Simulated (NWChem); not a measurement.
```tsv
	SMILES	formula	geometry optimised at
A	O=C=[N][AlH2]	CH2AlNO	PBE-D3(BJ)/def2-SVP
B	FC1=CO[Si@H]1Cl	C2H2ClFOSi	PBE-D3(BJ)/def2-SVP
C	[SH][HfH]([SH])[SH]	HfH4S3	PBE0/def2-SVP
D	S[Si](S)(F)F	SiH2S2F2	PBE0/def2-SVP
```

**Question.** Rank by dipole moment, lowest first, as NWChem gives it at B3PW91/def2-SVP; def2 core potentials past Kr. Flexible species stand in one conformer each, which need not be the lowest.

**Answer.** B (0.96 D), C (1.59 D), A (2.01 D), D (2.35 D)
